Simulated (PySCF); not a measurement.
Computed shifts of a molecule C₄H₄OSi, PBE0/pcSseg-1 (PySCF), GIAO, gas phase, atoms alike by connectivity averaged where their shifts nearly agree, in ppm (number of nuclei): ²⁹Si: -60.8 (1). ¹³C: 104.5 (2), 89.7 (2). ¹H: 4.93 (1), 2.67 (2), 1.79 (1). References: ²⁹Si against TMS (σ = 352.7 ppm); ¹⁷O against H2O (σ = 334.2 ppm); ¹³C against TMS (σ = 186.3 ppm); ¹H against TMS (σ = 31.56 ppm), references at their B3LYP-D3(BJ)/def2-TZVP geometries, non-relativistic. Coordinates come from a TPSSh-D3(BJ)/def2-SVP optimisation. One conformer was computed; it need not be the lowest.

### Question
Pick the molecule that these values belong to.
A. C#CC1=C[SiH2]O1
B. C#C[SiH](O)C#C
C. C#C[Si@@H]1C=CO1
D. C#CC1=CO[SiH2]1

### Answer
B, C#C[SiH](O)C#C
